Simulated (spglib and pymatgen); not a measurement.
PrCrB4: orthorhombic, a = 6.0565 Å, b = 11.7159 Å, c = 3.5708 Å, α = 90.00°, β = 90.00°, γ = 90.00°.

Q: Give the spacings of the planes (3 3 -1) and (1 0 -1) and the angle between them.

A: d(3 3 -1) = 1.603 Å, d(1 0 -1) = 3.076 Å, angle between normals 37.8°; both lie in the zone [-3 2 -3].

Q: Give the spacings of the planes (3 -2 0) and (2 2 -1) and the angle between them.

A: d(3 -2 0) = 1.909 Å, d(2 2 -1) = 2.149 Å, angle between normals 56.5°; both lie in the zone [2 3 10].

Q: Compute d for (-1 0 2) and (-1 3 3) and their interplanar angle.

A: d(-1 0 2) = 1.713 Å, d(-1 3 3) = 1.119 Å, angle between normals 17.5°; both lie in the zone [-6 1 -3].

Structure: Materials Project mp-1191933, relaxed with DFT. By spglib and pymatgen, symprec 0.01 Å.
